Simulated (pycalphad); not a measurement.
Source of the numbers: pycalphad with the COST 507 light-alloy database (1999); pressure 1 atm. The database dates from 1999; later assessments differ in places, in temperatures and in the compounds included. Amounts are mole fractions of atoms. Kinetics are ignored, which matters at the lower temperatures.

Question: Give the equilibrium state of Al-12.3Cu-7.934Mg (wt.%) at 380 K.

Answer: fcc, fraction 0.707, with <0.01 Cu, 0.32 Mg wt.%; SPHASE, fraction 0.166, with 44.8 Cu, 17.1 Mg wt.%; TAU, fraction 0.127, with 23.7 Cu, 31.8 Mg wt.%.

Question: Give the equilibrium state of Al-12.3Cu-7.934Mg (wt.%) at 700 K.

Answer: fcc, fraction 0.792, with 1.1 Cu, 4.8 Mg wt.%; SPHASE, fraction 0.208, with 44.8 Cu, 17.1 Mg wt.%.

Database names, with the compositions (at.%) that they take in these runs: SPHASE: Al 50 Cu 25 Mg 25; TAU: Al 49-52 Mg 39 Cu 9-11.
